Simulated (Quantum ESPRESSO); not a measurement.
Cs$_{2}$CaBr$_{4}$, space group I4/mmm (No. 139):

```
CELL_PARAMETERS angstrom
     -2.83946     2.83946     9.06075
      2.83946    -2.83946     9.06075
      2.83946     2.83946    -9.06075
ATOMIC_POSITIONS crystal
  Cs 0.35784 0.35784 0.00000
  Cs 0.64216 0.64216 0.00000
  Ca 0.00000 0.00000 0.00000
  Br 0.15968 0.15968 0.00000
  Br 0.84032 0.84032 0.00000
  Br 0.50000 0.00000 0.50000
  Br 0.00000 0.50000 0.50000
```
Geometry: a computed entry of the Materials Project; it was not checked against measured cells. It is Cs2CaBr4 in I4/mmm; whether this form has been observed was not checked. Stability against distortions was not tested.

```json
[
 {"site": "Cs", "Wyckoff letter": "e", "site symmetry": "4mm"},
 {"site": "Ca", "Wyckoff letter": "a", "site symmetry": "4/mmm"},
 {"site": "Br1", "Wyckoff letter": "e", "site symmetry": "4mm"},
 {"site": "Br2", "Wyckoff letter": "c", "site symmetry": "mmm"}
]
```

Cores are frozen. Against all-electron runs on small test molecules, this scheme's |Vzz| missed by −5 % on Br. Cs, Ca had no test against all-electron runs. Spin–orbit coupling is left out, a limit on Cs.

**Question.** Where does symmetry force the field gradient to vanish or to be axial, and what does the PAW reconstruction of the field gradient on a scalar-relativistic PBE ground state (a modified build of Quantum ESPRESSO, JTH datasets) give?

**Answer.** 
```tsv
site	by symmetry	Vzz (a.u.)	η_Q
Cs	axial, η = 0 (an axis of order 3 or more)	-0.165	0.00
Ca	axial, η = 0 (an axis of order 3 or more)	-0.062	0.00
Br1	axial, η = 0 (an axis of order 3 or more)	0.490	0.00
Br2	η is free	0.836	0.31
```
